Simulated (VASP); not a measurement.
## Na2B: structure and properties in VASP

Wanted: the relaxed cell of Na2B and its properties. The steps: full relaxation (PBEsol), second relaxation, density, ELF and potential (PBEsol), bands along the symmetry lines (PBEsol), total and projected DOS (PBEsol), core levels (PBEsol), optical spectrum (PBEsol) and relaxing the atoms (PBEsol) with a changed input. The cell is invented: other elements were put on sites of a known structure type. It may not be a known or stable phase. Left out of this account: at least 1 further run (elastic: elastic constants of a metal on too coarse a mesh). The atoms of the start are displaced at random from the sites of a P4/mmm cell.

Method: PBEsol; plane waves and PAW (Na_pv, B); invented cell, in VASP 6.6.1.

### Step 1. The starting structure

Before any relaxation, the start is as follows. Symmetry: P1, No. 1, triclinic system. Conventional cell: a = 2.686 Å, b = 4.078 Å, c = 4.078 Å, α = 90.00°, β = 90.00°, γ = 90.00°. Na has 4 B at 2.43 to 2.45 Å and 2 Na at 2.69 Å nearest. Nearest to Na lie 4 B at 2.40 to 2.48 Å and 2 Na at 2.69 Å. Nearest to B lie 8 Na at 2.40 to 2.48 Å. Farther neighbours are not listed.

As a file:

```cif
data_structure
_symmetry_space_group_name_H-M 'P1'
_symmetry_Int_Tables_number 1
_cell_length_a 2.6865
_cell_length_b 4.0781
_cell_length_c 4.0781
_cell_angle_alpha 90.000
_cell_angle_beta 90.000
_cell_angle_gamma 90.000
_cell_volume 44.68
loop_
_atom_site_label
_atom_site_type_symbol
_atom_site_symmetry_multiplicity
_atom_site_Wyckoff_symbol
_atom_site_fract_x
_atom_site_fract_y
_atom_site_fract_z
_atom_site_occupancy
Na1 Na 1 a 0.50050 0.99807 0.50034 1
Na2 Na 1 a 0.49516 0.50277 0.00186 1
B1 B 1 a 0.00377 0.99433 0.00248 1
```

### Step 2. Full relaxation (PBEsol)

Properties are meant for the cell that this level of theory prefers, so cell and atoms are relaxed first (ISIF = 3) until forces and stress are small; EDIFFG sets the threshold. PBEsol restores the gradient expansion of exchange and is tuned for the cells of solids.

INCAR reads:

```
SYSTEM = Na2B
PREC = Accurate
ENCUT = 420
EDIFF = 1E-06
NELM = 100
ISMEAR = 1
SIGMA = 0.2
LREAL = .FALSE.
ALGO = Normal
GGA = PS
LORBIT = 11
LWAVE = .FALSE.
LCHARG = .FALSE.
IBRION = 2
NSW = 60
ISIF = 3
EDIFFG = -0.01
```

POSCAR reads:

```
Na2B
1.0
    4.0781156900      0.0000000000      0.0000000000
    0.0000000000      4.0781156900      0.0000000000
    0.0000000000      0.0000000000      2.6864843200
Na B
2 1
Direct
   -0.0019290000      0.5003410000      0.5004960000
    0.5027730000      0.0018600000      0.4951550000
   -0.0056660000      0.0024750000      0.0037710000
```

KPOINTS reads:

```
Automatic mesh
0
Gamma
5 5 7
0 0 0
```

The projector-augmented-wave data sets are Na_pv and B (PBE family, release 64).

Command:

```console
mpirun -np 1 vasp_std
```

Output:

```text
[banner, memory and clock lines left out]
running    1 mpi-ranks, on    1 nodes
 distrk:  each k-point on    1 cores,    1 groups
 distr:  one band on    1 cores,    1 groups

 POSCAR found type information on POSCAR NaB
 POSCAR found :  2 types and       3 ions
|                                                                             |
|               ----> ADVICE to this user running VASP <----                  |
|                                                                             |
|     You enforced a specific xc type in the INCAR file but a different       |
|     [... a line on the potential file left out ...]
|     I HOPE YOU KNOW WHAT YOU ARE DOING!                                     |
|                                                                             |

 LDA part: xc-table for (Slater+PW92), standard interpolation
 POSCAR, INCAR and KPOINTS ok, starting setup
 FFT: planning ... GRIDC
 FFT: planning ... GRID_SOFT
 FFT: planning ... GRID
 WAVECAR not read
 entering main loop
       N       E                     dE             d eps       ncg     rms          rms(c)
DAV:   1     0.106503526835E+03    0.10650E+03   -0.86360E+03  2116   0.144E+03
DAV:   2    -0.117047998664E+01   -0.10767E+03   -0.10577E+03  2196   0.344E+02
DAV:   3    -0.642637063689E+01   -0.52559E+01   -0.51459E+01  2576   0.840E+01
DAV:   4    -0.651906317122E+01   -0.92693E-01   -0.91999E-01  2348   0.114E+01
DAV:   5    -0.652056440477E+01   -0.15012E-02   -0.15009E-02  2584   0.146E+00    0.280E+00
DAV:   6    -0.588240903416E+01    0.63816E+00   -0.83185E-01  2992   0.753E+00    0.107E+00
DAV:   7    -0.580454229126E+01    0.77867E-01   -0.24363E-01  2572   0.328E+00    0.484E-01
DAV:   8    -0.580143975870E+01    0.31025E-02   -0.15897E-02  2364   0.166E+00    0.828E-02
DAV:   9    -0.580104263388E+01    0.39712E-03   -0.17291E-03  3252   0.598E-01    0.353E-02
DAV:  10    -0.580102560157E+01    0.17032E-04   -0.12025E-04  2308   0.142E-01    0.113E-02
DAV:  11    -0.580102992120E+01   -0.43196E-05   -0.21302E-05  2456   0.405E-02    0.603E-03
DAV:  12    -0.580102781188E+01    0.21093E-05   -0.77890E-06  2264   0.177E-02    0.104E-03
DAV:  13    -0.580102779474E+01    0.17146E-07   -0.32272E-07  1348   0.423E-03
   1 F= -.58010278E+01 E0= -.58000324E+01  d E =-.580103E+01
 curvature:   0.00 expect dE= 0.000E+00 dE for cont linesearch  0.000E+00
 trial: gam= 0.00000 g(F)=  0.874E-02 g(S)=  0.125E+01 ort = 0.000E+00 (trialstep = 0.100E+01)
 search vector abs. value=  0.125E+01
 bond charge predicted
       N       E                     dE             d eps       ncg     rms          rms(c)
DAV:   1    -0.104099493020E+02   -0.46089E+01   -0.15510E+02  2528   0.316E+02    0.133E+01
DAV:   2    -0.763980715955E+01    0.27701E+01   -0.40815E+00  2440   0.415E+01    0.685E+00
DAV:   3    -0.660867362418E+01    0.10311E+01   -0.17081E+00  2480   0.262E+01    0.564E-01
DAV:   4    -0.655244124628E+01    0.56232E-01   -0.93867E-02  2476   0.567E+00    0.227E-01
DAV:   5    -0.654848637056E+01    0.39549E-02   -0.34715E-03  2324   0.866E-01    0.365E-02
DAV:   6    -0.654846708314E+01    0.19287E-04   -0.16172E-04  2356   0.174E-01    0.191E-02
DAV:   7    -0.654843422700E+01    0.32856E-04   -0.24407E-05  2320   0.825E-02    0.549E-03
DAV:   8    -0.654843092305E+01    0.33039E-05   -0.38042E-06  2412   0.333E-02    0.168E-03
DAV:   9    -0.654843062616E+01    0.29689E-06   -0.75018E-07  1304   0.126E-02
   2 F= -.65484306E+01 E0= -.65451161E+01  d E =-.747403E+00
[... from here on, the cycles between the ionic steps are left out ...]
   3 F= -.66383391E+01 E0= -.66347682E+01  d E =-.837311E+00
   4 F= -.65722924E+01 E0= -.65690236E+01  d E =-.771265E+00
   5 F= -.66484025E+01 E0= -.66448307E+01  d E =-.847375E+00
   6 F= -.66488720E+01 E0= -.66452935E+01  d E =-.847844E+00
   7 F= -.66906909E+01 E0= -.66886019E+01  d E =-.418189E-01
   8 F= -.67560892E+01 E0= -.67559355E+01  d E =-.107217E+00
   9 F= -.67565298E+01 E0= -.67563341E+01  d E =-.107658E+00
  10 F= -.67567309E+01 E0= -.67565509E+01  d E =-.107859E+00
  11 F= -.67612155E+01 E0= -.67609723E+01  d E =-.448459E-02
  12 F= -.67612581E+01 E0= -.67610129E+01  d E =-.452722E-02
  13 F= -.67613021E+01 E0= -.67610513E+01  d E =-.439735E-04
  14 F= -.67613097E+01 E0= -.67610550E+01  d E =-.516225E-04
 curvature:  -1.27 expect dE=-0.667E-04 dE for cont linesearch -0.324E-07
 trial: gam=-0.02355 g(F)=  0.736E-06 g(S)=  0.518E-04 ort =-0.881E-06 (trialstep = 0.115E+01)
 search vector abs. value=  0.526E-04
 bond charge predicted
       N       E                     dE             d eps       ncg     rms          rms(c)
DAV:   1    -0.676159250608E+01   -0.28233E-03   -0.77852E-03  2488   0.179E+00    0.108E-01
DAV:   2    -0.676141981378E+01    0.17269E-03   -0.26961E-04  2512   0.322E-01    0.547E-02
DAV:   3    -0.676136151697E+01    0.58297E-04   -0.96525E-05  2508   0.190E-01    0.606E-03
DAV:   4    -0.676135765877E+01    0.38582E-05   -0.53040E-06  2124   0.444E-02    0.844E-04
DAV:   5    -0.676135756345E+01    0.95325E-07   -0.12901E-07  1088   0.544E-03
  15 F= -.67613576E+01 E0= -.67610991E+01  d E =-.478212E-04
 trial-energy change:   -0.000048  1 .order   -0.000047   -0.000061   -0.000034
 step:   2.5841(harm=  2.5841)  dis= 0.00030  next Energy=    -6.761378 (dE=-0.679E-04)
 reached required accuracy - stopping structural energy minimisation
```

The job ended after 10 min (1 MPI rank of AMD EPYC 7R43, shared host; peak memory 0.12 GiB).

The logs omit lines about the potential files and the build; timing stands in the text.

Parts of OUTCAR (step 2):

```text
ion  position               nearest neighbor table
   1  0.998  0.500  0.500-   3 2.43   3 2.44   3 2.44   3 2.45
   2  0.503  0.002  0.495-   3 2.40   3 2.43   3 2.46
   3  0.994  0.002  0.004-   2 2.40   2 2.43   1 2.43   1 2.44   1 2.44   1 2.45   2 2.46

  LATTYP: Found a simple tetragonal cell.
 ALAT       =     4.0781156900
 C/A-ratio  =     0.6587562797

 Subroutine GETGRP returns: Found  1 space group operations
 (whereof  1 operations were pure point group operations)

The static configuration has the point symmetry C_1 .

 Found     88 irreducible k-points:

   k-points           NKPTS =     88   k-points in BZ     NKDIM =     88   number of bands    NBANDS=     12

   dimension x,y,z NGX =    28 NGY =   28 NGZ =   18
   dimension x,y,z NGXF=    56 NGYF=   56 NGZF=   36

   ENCUT  =  420.0 eV  30.87 Ry    5.56 a.u.   6.81  6.81  4.49*2*pi/ulx,y,z

   NELECT =      17.0000    total number of electrons

 k-points in reciprocal lattice and weights: Automatic mesh
   0.00000000  0.00000000  0.00000000       0.006
   0.20000000  0.00000000  0.00000000       0.011
   0.00000000  0.20000000  0.00000000       0.011
   0.40000000  0.00000000  0.00000000       0.011
   0.00000000  0.40000000  0.00000000       0.011
   0.20000000  0.20000000  0.00000000       0.011
  -0.20000000  0.20000000  0.00000000       0.011
   0.40000000  0.20000000  0.00000000       0.011
  -0.20000000  0.40000000  0.00000000       0.011
[...]
-0.40000000 -0.40000000  0.42857143       0.011
   0.40000000 -0.40000000  0.42857143       0.011

 average (electrostatic) potential at core
       1 -48.3885       2 -48.3885       3 -31.9086

 E-fermi :   1.3265

 k-point     1 :       0.0000    0.0000    0.0000
  band No.  band energies     occupation
    ...
      6     -22.6117      2.00000
      7      -5.8234      2.00000
      8       0.5846      2.00000
      9       0.5846      2.00000
     10       1.2429      1.64322
     11       5.3442      0.00000
     12       7.9832      0.00000

 k-point     2 :       0.2000    0.0000    0.0000
  band No.  band energies     occupation
    ...
      5     -22.6162      2.00000
      6     -22.6118      2.00000
      7      -5.7067      2.00000
      8      -0.4489      2.00000
      9       0.6570      2.00002
     10       2.1996     -0.00000
     11       5.6074      0.00000
     12       6.3782      0.00000

 k-point     3 :       0.0000    0.2000    0.0000
  band No.  band energies     occupation
    ...
      5     -22.6162      2.00000
      6     -22.6118      2.00000
      7      -5.7067      2.00000
      8      -0.4489      2.00000
      9       0.6569      2.00002
     10       2.1996     -0.00000
     11       5.6074      0.00000
     12       6.3782      0.00000

  Total       -0.0119133     -0.0116941     -0.0263733     -0.0003404     -0.0000362      0.0002155
  in kB       -0.3081188     -0.3024497     -0.6821060     -0.0088032     -0.0009374      0.0055733
  external PRESSURE =      -0.4308915 kB  Pullay stress =       0.0000000 kB

  energy-cutoff  :      420.00
  volume of cell :       61.95
      direct lattice vectors                 reciprocal lattice vectors
     4.838226115 -0.000020239  0.000010127     0.206687322  0.000000867  0.000013812
    -0.000020286  4.838176125  0.000023562     0.000000865  0.206689458 -0.000002494
    -0.000176844  0.000031938  2.646398888    -0.000000791 -0.000001840  0.377871985

 POSITION                                       TOTAL-FORCE (eV/Angst)
 -----------------------------------------------------------------------------------
      4.83118      2.42666      1.32658        -0.001463     -0.000220     -0.001713
      2.41059      0.00781      1.31860         0.001468      0.000001      0.002237
      4.83010      0.00725      2.64612        -0.000005      0.000219     -0.000524
 -----------------------------------------------------------------------------------
    total drift:                               -0.002323      0.002369     -0.000131

  FREE ENERGIE OF THE ION-ELECTRON SYSTEM (eV)
  ---------------------------------------------------
  free  energy   TOTEN  =        -6.7613575634 eV

  energy  without entropy=       -6.7605822854  energy(sigma->0) =       -6.76109914

 reached required accuracy - stopping structural energy minimisation

 total charge
# of ion       s       p       d       tot
------------------------------------------
    1        0.106   5.994   0.000   6.101
    2        0.106   5.994   0.000   6.101
    3        0.777   0.691   0.000   1.468
--------------------------------------------------
tot          0.990  12.680   0.000  13.670

[... 3 further parts left out ...]
```

CONTCAR:

```
Na2B
   1.00000000000000
     4.8382261151523434   -0.0000202387292234    0.0000101269576477
    -0.0000202862427945    4.8381761251903113    0.0000235622429201
    -0.0001768441242710    0.0000319382654406    2.6463988878682398
  Na              B
     2     1
Direct
     0.9985638422049085    0.5015656018841845    0.5012709650747502
     0.4982575305175975    0.0016138169012530    0.4982600235430123
     0.9983566272774967    0.0014965812145588    0.9998910113822335
```

This run has no spin polarisation. Its electron count is odd, so without a moment it is a metal by construction. The k-mesh is coarse for a metal. The PAW data sets were made with PBE, which is usual practice but a small mismatch for other functionals. After so large a change of volume the plane waves of the start cell no longer fit, so the final stress carries a basis-set error.

The steps of the relaxation:

| step | energy less that of the first step (eV) | largest force (eV/Å) | pressure (GPa) | volume (Å³) |
| --- | --- | --- | --- | --- |
| 1 | 0.0000 | 0.3062 | 17.79 | 44.68 |
| 2 | -0.7474 | 0.0451 | 3.76 | 56.23 |
| 3 | -0.8373 | 0.0184 | 0.84 | 61.59 |
| 4 | -0.7713 | 0.0510 | -2.82 | 73.29 |
| 5 | -0.8474 | 0.0347 | -0.66 | 65.12 |
| 6 | -0.8478 | 0.0326 | -0.44 | 64.62 |
| 7 | -0.8897 | 0.0252 | -0.58 | 64.46 |
| 8 | -0.9551 | 0.0059 | -0.76 | 63.65 |
| 9 | -0.9555 | 0.0084 | -0.75 | 63.79 |
| 10 | -0.9557 | 0.0075 | -0.75 | 63.75 |
| 11 | -0.9602 | 0.0044 | -0.05 | 62.17 |
| 12 | -0.9602 | 0.0044 | -0.11 | 62.11 |
| 13 | -0.9603 | 0.0032 | -0.09 | 62.08 |
| 14 | -0.9603 | 0.0030 | -0.08 | 62.06 |
| 15 | -0.9603 | 0.0027 | -0.04 | 61.95 |

| cell as run | before | after | change |
| --- | --- | --- | --- |
| a (Å) | 4.078 | 4.838 | +18.6 % |
| b (Å) | 4.078 | 4.838 | +18.6 % |
| c (Å) | 2.686 | 2.646 | -1.5 % |
| volume (Å³/atom) | 14.89 | 20.65 | +38.6 % |

The atoms that moved most (Å, as changes of fractional coordinates times the final cell):

| atom | dx | dy | dz | length |
| --- | --- | --- | --- | --- |
| Na2 | -0.022 | -0.001 | 0.008 | 0.023 |
| B3 | 0.019 | -0.005 | -0.010 | 0.023 |
| Na1 | 0.002 | 0.006 | 0.002 | 0.007 |

Final coordinates:

```xyz
3
Lattice="4.8382 0.0000 0.0000 0.0000 4.8382 0.0000 -0.0002 0.0000 2.6464" Properties=species:S:1:pos:R:3 pbc="T T T"
Na   -0.0070    2.4267    1.3266
Na    2.4106    0.0078    1.3186
B    -0.0080    0.0072   -0.0003
```

Numbers from this step:

```yaml
electrons: 17
bands: 12
irreducible_k_points: 88
symmetry_operations: 1
free_energy_toten: -6.761 eV
energy_at_zero_smearing: -6.761 eV
fermi_energy: 1.327 eV
pressure: -0.04309 GPa
metallic_judged_on_the_points_sampled: yes
scf_cycles_over_all_ionic_steps: 98
```

It ends with a largest force of 0.003 eV/Å and a pressure of -0.04 GPa.

(Part 1 of 3 ends here.)

[Lines on the potential files, build, host, timing and source positions are cut from VASP's logs without a mark.]

[Logs are printed without paths, hosts, clocks, repeated set-up lines and the standing remarks that a program may print on its own settings, such as how far it seeks lower states.]

[Hosts, paths, dates, database ids (printed as entryN), source tags and the programs' standing remarks are cut or masked in the printed files.]

[A measured line is paired with the nearest computed mode of its activity, which favours agreement.]

[In band tables of VASP the shares of atoms and orbitals are scaled to a sum of 1 inside the atoms' spheres.]
